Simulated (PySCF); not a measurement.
Gas-phase reaction: 2 BCl₃ + 3 H₂ + 2 N ⇌ 2 BCl₃.NH₃

Energies from PySCF (xtb for GFN2), thermal terms from the rigid-rotor harmonic-oscillator model, ideal gas at 1 bar. † marks an energy on the PBE0/def2-TZVP geometry and frequencies; other levels use their own. MP2 and CCSD(T) freeze the core. Open shells (unrestricted): N (multiplicity 4); the rest are closed-shell singlets. GFN2 has no spin-polarisation term. Adducts (BCl₃.NH₃) have no counterpoise correction, and HF, PBE, BLYP, B3LYP and PBE0 lack dispersion. BCl₃.NH₃: computed as isolated molecules; such fragments, hydroxides, amides, oligomers or adducts are transient or little studied in the gas. MP2 isn't extrapolated to the basis-set limit. CCSD(T) isn't extrapolated to the basis-set limit.

GFN2-xTB gives ΔH°(298 K) = -1894 kJ.

What do CCSD(T)/def2-TZVPP†, PBE0/def2-SVP†, MP2/def2-SVP† give?

CCSD(T)/def2-TZVPP†: -1169 kJ; PBE0/def2-SVP†: -1293 kJ; MP2/def2-SVP†: -1170 kJ. For scale, ΔH°(298 K) is -1894 kJ at this level, -1249 kJ at ωB97M-V/def2-TZVP†, and runs from -1894 to -660 kJ over the 20 levels computed († marks an energy on the PBE0/def2-TZVP geometry).
